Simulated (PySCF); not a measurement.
Gas-phase reaction: 2 GaCl3 + 6 FO ⇌ Ga2F6 + 3 Cl2 + 2 O3

Energies from PySCF, thermal terms from the rigid-rotor harmonic-oscillator model, ideal gas at 1 bar. † marks an energy on the PBE0/def2-TZVP geometry and frequencies; other levels use their own. MP2 freezes the core. Open shells (unrestricted): FO (multiplicity 2, electronic degeneracy 4); the rest are closed-shell singlets. Spin-orbit splitting is ignored; it lowers the true energy and changes the entropy of FO. B3LYP is the form with VWN-RPA correlation. Ga: all electrons, no relativistic terms. Ga2F6: computed as isolated molecules; such fragments, hydroxides, amides, oligomers or adducts are transient or little studied in the gas. MP2 isn't extrapolated to the basis-set limit; its ΔH°(298 K) is -1558.2 kJ in def2-SVP and -1666.4 kJ in def2-TZVPP. The harmonic model lacks anharmonicity and excited electronic states, which grow with temperature; levels with a mode under 35 cm⁻¹ are left out. Strong static correlation: O3. Soft modes under 120 cm⁻¹ make the harmonic entropy rough for Ga2F6.

```json
[
 {"level": "B3LYP/def2-TZVP†", "ΔE electronic, kJ": "-1284", "ΔH°(298 K), kJ": "-1266", "ΔS°(298 K), J/K": "-381", "ΔG°(2000 K), kJ": "-523"},
 {"level": "BLYP/def2-TZVP†", "ΔE electronic, kJ": "-1331", "ΔH°(298 K), kJ": "-1313", "ΔS°(298 K), J/K": "-381", "ΔG°(2000 K), kJ": "-570"},
 {"level": "MP2/def2-TZVPP†", "ΔE electronic, kJ": "-1684", "ΔH°(298 K), kJ": "-1666", "ΔS°(298 K), J/K": "-381", "ΔG°(2000 K), kJ": "-923"},
 {"level": "PBE/def2-SVP", "ΔE electronic, kJ": "-1343", "ΔH°(298 K), kJ": "-1328", "ΔS°(298 K), J/K": "-376", "ΔG°(2000 K), kJ": "-600"},
 {"level": "PBE/def2-TZVP†", "ΔE electronic, kJ": "-1372", "ΔH°(298 K), kJ": "-1354", "ΔS°(298 K), J/K": "-381", "ΔG°(2000 K), kJ": "-611"},
 {"level": "PBE0/def2-SVP†", "ΔE electronic, kJ": "-1214", "ΔH°(298 K), kJ": "-1196", "ΔS°(298 K), J/K": "-381", "ΔG°(2000 K), kJ": "-453"},
 {"level": "PBE0/def2-TZVP", "ΔE electronic, kJ": "-1268", "ΔH°(298 K), kJ": "-1250", "ΔS°(298 K), J/K": "-381", "ΔG°(2000 K), kJ": "-507"}
]
```
ΔH° is lowest at MP2/def2-TZVPP† and highest at PBE0/def2-SVP†. No reference value is set beside these.
